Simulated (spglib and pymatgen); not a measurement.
**GdB2Ru3 in P6/mmm**

Space group P6/mmm (No. 191); a = b = 5.499 Å, c = 3.024 Å, α = β = 90.00°, γ = 120.00°

| atom | site | symmetry | x | y | z |
|---|---|---|---|---|---|
| Gd | 1a | 6/mmm | 0.0000 | 0.0000 | 0.0000 |
| B | 2c | -6m2 | 0.3333 | 0.6667 | 0.0000 |
| Ru | 3g | mmm | 0.5000 | 0.5000 | 0.5000 |

In a 2×2×2 supercell of the conventional cell, repeated periodically, the Gd atom at (0.0000, 0.0000, 0.0000) of the first cell is replaced by Sc; no atom relaxes.

**Question.** What space group results, and how do the sites split?

**Answer.** Hexagonal, point group 6/mmm (order 24, from 24), Pearson symbol hP48. (No energy is implied.) Sites in one of the equivalent settings:

Space group P6/mmm (No. 191); a = 10.998 Å, b = 10.998 Å, c = 6.049 Å, α = 90.00°, β = 90.00°, γ = 120.00°

| atom | site | symmetry | x | y | z |
|---|---|---|---|---|---|
| Sc | 1a | 6/mmm | 0.0000 | 0.0000 | 0.0000 |
| Gd | 1b | 6/mmm | 0.0000 | 0.0000 | 0.5000 |
| Gd | 3f | mmm | 0.0000 | 0.5000 | 0.0000 |
| Gd | 3g | mmm | 0.5000 | 0.5000 | 0.5000 |
| B | 6l | mm2 | 0.1667 | 0.3333 | 0.0000 |
| B | 6m | mm2 | 0.1667 | 0.3333 | 0.5000 |
| B | 2c | -6m2 | 0.3333 | 0.6667 | 0.0000 |
| B | 2d | -6m2 | 0.3333 | 0.6667 | 0.5000 |
| Ru | 12n | ..m | 0.2500 | 0.2500 | 0.2500 |
| Ru | 12o | .m. | 0.2500 | 0.5000 | 0.2500 |

Coordinates from mp-22335 of the Materials Project (computed, not measured). (spglib and pymatgen; tolerance 0.01 Å.)
